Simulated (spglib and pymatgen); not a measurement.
Total pair distribution g(r) of the ideal crystal, all pairs weighted alike, broadened by a Gaussian of σ = 0.08 Å:

| r (Å) | g(r) |
|---|---|
| 2.2 | 0.00 |
| 2.3 | 0.02 |
| 2.4 | 0.29 |
| 2.5 | 1.01 |
| 2.6 | 0.91 |
| 2.7 | 0.27 |
| 2.8 | 0.28 |
| 2.9 | 1.20 |
| 3.0 | 1.46 |
| 3.1 | 1.46 |
| 3.2 | 2.74 |
| 3.3 | 3.35 |
| 3.4 | 2.05 |
| 3.5 | 1.46 |
| 3.6 | 0.93 |
| 3.7 | 0.68 |
| 3.8 | 1.19 |
| 3.9 | 1.68 |
| 4.0 | 1.22 |
| 4.1 | 0.94 |
| 4.2 | 0.95 |
| 4.3 | 0.49 |
| 4.4 | 0.59 |
| 4.5 | 0.45 |
| 4.6 | 0.19 |
| 4.7 | 0.33 |
| 4.8 | 0.67 |
| 4.9 | 1.24 |
| 5.0 | 0.94 |
| 5.1 | 0.61 |
| 5.2 | 0.46 |
| 5.3 | 0.76 |
| 5.4 | 0.94 |
| 5.5 | 0.93 |
| 5.6 | 0.99 |
| 5.7 | 1.54 |
| 5.8 | 1.89 |
| 5.9 | 1.77 |
| 6.0 | 1.50 |

Q: To which candidate does the pair distribution belong?
(A) Na4Sr2SiAs4, Cc (No. 9), a = 9.6368 Å, b = 16.6240 Å, c = 7.4937 Å, α = γ = 90.00°, β = 90.81°
(B) Na3Sr3GaAs4, P6₃mc (No. 186), a = b = 9.6922 Å, c = 7.6014 Å, α = β = 90.00°, γ = 120.00°
(C) Na5SrNbAs4, Cc (No. 9), a = 9.5988 Å, b = 16.6618 Å, c = 7.5592 Å, α = γ = 90.00°, β = 90.04°
(D) Na2LiGaAs2, Cmce (No. 64), a = 12.1664 Å, b = 14.1621 Å, c = 5.9222 Å, α = β = γ = 90.00°

A: B, Na3Sr3GaAs4, P6₃mc (No. 186), a = b = 9.6922 Å, c = 7.6014 Å, α = β = 90.00°, γ = 120.00°

Other candidates: Na4Sr2SiAs4, DFT-relaxed, Materials Project mp-1221154; Na2LiGaAs2, DFT-relaxed, Materials Project mp-9722; Na5SrNbAs4, DFT-relaxed, Materials Project mp-1220796.

Coordinates from mp-10097 of the Materials Project (computed, not measured). Analysis: spglib and pymatgen, 0.01 Å.
